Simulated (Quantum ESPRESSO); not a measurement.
# Electric field gradients in Cs$_{3}$YI$_{6}$

```yaml
crystal:
  lattice:
    - [0.00000, 6.66883, 6.66883]
    - [6.66883, 0.00000, 6.66883]
    - [6.66883, 6.66883, 0.00000]
  atoms:
    - { symbol: Cs, position: [0.75000, 0.75000, 0.75000] }
    - { symbol: Cs, position: [0.25000, 0.25000, 0.25000] }
    - { symbol: Cs, position: [0.50000, 0.50000, 0.50000] }
    - { symbol: Y, position: [0.00000, 0.00000, 0.00000] }
    - { symbol: I, position: [0.77288, 0.22712, 0.22712] }
    - { symbol: I, position: [0.22712, 0.77288, 0.77288] }
    - { symbol: I, position: [0.22712, 0.77288, 0.22712] }
    - { symbol: I, position: [0.77288, 0.22712, 0.77288] }
    - { symbol: I, position: [0.22712, 0.22712, 0.77288] }
    - { symbol: I, position: [0.77288, 0.77288, 0.22712] }
```
Geometry: a computed entry of the Materials Project; it was not checked against measured cells. It is Cs3YI6 in Fm-3m; whether this form has been observed was not checked. Stability against distortions was not tested. The run has no spin polarisation.

Convention: |Vzz| is the largest principal value, η_Q = (Vxx − Vyy)/Vzz, |C_Q| = |eQVzz/h|. Cores are frozen. I had no test against all-electron runs. Spin–orbit coupling is left out, a limit on I. The structure is static (0 K, no zero-point motion).

Quadrupole moments taken as inputs (sizes, barn, from the tables of PySCF and pymatgen): ¹³³Cs 0.00343, ¹²⁷I 0.696.

Task: What do the calculations give at each independent site (field gradients by PBE PAW (JTH datasets; density from pw.x of a modified build of Quantum ESPRESSO, gradients reconstructed from it by a script), 20 Ha, k-mesh 3×3×3 through Γ)?

Result: 
| site | site symmetry | Vzz (a.u.) | η_Q | ∣C_Q∣ (MHz) |
|---|---|---|---|---|
| Cs1 (atoms 1, 2) | -43m | 0 | – | 0 (¹³³Cs) |
| Cs2 (atom 3) | m-3m | 0 | – | 0 (¹³³Cs) |
| Y (atom 4) | m-3m | 0 | – | – |
| I (atoms 5, 6, 7, 8, 9, 10) | 4mm | 1.395 | 0.00 | 228 (¹²⁷I) |
